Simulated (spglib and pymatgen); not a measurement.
Simulated powder pattern, Fe Kα, λ = 1.93735 Å (kinematic, ideal powder, no thermal factors, no anomalous dispersion; the 14 strongest lines at most, above 1 %, up to 2θ = 90°):

```json
[
 {"2θ (°)": "22.57", "I/Imax (%)": "21"},
 {"2θ (°)": "34.86", "I/Imax (%)": "100"},
 {"2θ (°)": "35.10", "I/Imax (%)": "8.4"},
 {"2θ (°)": "37.87", "I/Imax (%)": "15"},
 {"2θ (°)": "41.72", "I/Imax (%)": "22"},
 {"2θ (°)": "47.95", "I/Imax (%)": "5.4"},
 {"2θ (°)": "55.63", "I/Imax (%)": "2.8"},
 {"2θ (°)": "57.61", "I/Imax (%)": "29"},
 {"2θ (°)": "60.48", "I/Imax (%)": "12"},
 {"2θ (°)": "66.47", "I/Imax (%)": "16"},
 {"2θ (°)": "69.28", "I/Imax (%)": "3.1"},
 {"2θ (°)": "71.74", "I/Imax (%)": "27"},
 {"2θ (°)": "73.61", "I/Imax (%)": "12"},
 {"2θ (°)": "80.94", "I/Imax (%)": "2.1"}
]
```

Task: Pick the candidate that matches the pattern.
A. BaWO4, I4₁/a, origin choice 1 (No. 88), a = b = 5.6667 Å, c = 12.7385 Å, α = β = γ = 90.00°
B. Li4WO5, I4 (No. 79), a = b = 6.5395 Å, c = 4.1057 Å, α = β = γ = 90.00°
C. SrWO4, I4₁/a, origin choice 1 (No. 88), a = b = 5.4402 Å, c = 11.9398 Å, α = β = γ = 90.00°
D. ZnWO4, P2/c (No. 13), a = 4.6767 Å, b = 5.7297 Å, c = 4.9365 Å, α = γ = 90.00°, β = 90.59°

Result: C, SrWO4, I4₁/a, origin choice 1 (No. 88), a = b = 5.4402 Å, c = 11.9398 Å, α = β = γ = 90.00°

Other candidates: BaWO4, DFT-relaxed, Materials Project mp-19048; ZnWO4, DFT-relaxed, Materials Project mp-18918; Li4WO5, DFT-relaxed, Materials Project mp-690542.

Coordinates from mp-19163 of the Materials Project (computed, not measured). Worked out with spglib and pymatgen to 0.01 Å.
